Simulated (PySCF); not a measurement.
Gas-phase reaction: SnCl4 → SnCl3 + Cl

Method: PySCF energies plus ideal-gas RRHO corrections (1 bar). † marks an energy on the PBE0/def2-TZVP geometry and frequencies; other levels use their own. MP2 freezes the core. Open shells (unrestricted): SnCl3 (multiplicity 2), Cl (multiplicity 2, electronic degeneracy 6); the rest are closed-shell singlets. Spin-orbit splitting is ignored; it lowers the true energy and changes the entropy of Cl. Sn: scalar-relativistic def2 core potential, no spin-orbit coupling. SnCl3: computed as isolated molecules; such fragments, hydroxides, amides, oligomers or adducts are transient or little studied in the gas. MP2 isn't extrapolated to the basis-set limit; its ΔH°(298 K) is 343.1 kJ in def2-SVP and 367.3 kJ in def2-TZVPP. The harmonic model lacks anharmonicity and excited electronic states, which grow with temperature; levels with a mode under 35 cm⁻¹ are left out. Soft modes under 120 cm⁻¹ make the harmonic entropy rough for SnCl4, SnCl3.

ΔH° and ΔS° at 298 K: MP2/def2-TZVPP† 367 kJ, 152 J/K; PBE/def2-TZVP† 329 kJ, 152 J/K; PBE0/def2-QZVP† 336 kJ, 152 J/K; PBE0/def2-SVP† 328 kJ, 152 J/K; PBE0/def2-TZVP 336 kJ, 152 J/K; r2SCAN/def2-TZVP† 337 kJ, 152 J/K.

With the heat capacities included, give log10 K (1 bar) at 500, 1000, 1200, 1600, 2500 K from MP2/def2-TZVPP†, PBE/def2-TZVP†, PBE0/def2-QZVP†, PBE0/def2-SVP†, PBE0/def2-TZVP, r2SCAN/def2-TZVP†.


```tsv
T (K)	MP2/def2-TZVPP†	PBE/def2-TZVP†	PBE0/def2-QZVP†	PBE0/def2-SVP†	PBE0/def2-TZVP	r2SCAN/def2-TZVP†
500	-30.5	-26.5	-27.2	-26.4	-27.2	-27.3
1000	-11.3	-9.3	-9.7	-9.3	-9.7	-9.8
1200	-8.1	-6.5	-6.8	-6.5	-6.8	-6.8
1600	-4.2	-3.0	-3.2	-2.9	-3.2	-3.2
2500	0.1	0.8	0.7	0.9	0.7	0.7
```
